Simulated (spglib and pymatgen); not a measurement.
**Ba2NCl in R-3m**

Space group R-3m, hexagonal axes (No. 166); a = b = 4.132 Å, c = 22.944 Å, α = β = 90.00°, γ = 120.00°

```
atom  site  symmetry       x       y       z
----  ----  --------  ------  ------  ------
Ba      6c        3m  0.0000  0.0000  0.2315
N       3b       -3m  0.0000  0.0000  0.5000
Cl      3a       -3m  0.0000  0.0000  0.0000
```

Problem. Decompose the zone-centre vibrations into irreducible representations and say which are IR or Raman active.

Solution. Point group -3m, 4 atoms in the primitive cell, 12 modes. Γ = A1g + Eg + 3A2u + 3Eu. Acoustic: A2u + Eu. IR active: 2A2u + 2Eu. Raman active: A1g + Eg. Silent: none. (Labels as in phonopy's character tables, standard setting.)

Coordinates from mp-1018099 of the Materials Project (computed, not measured). (spglib and pymatgen; tolerance 0.01 Å.)
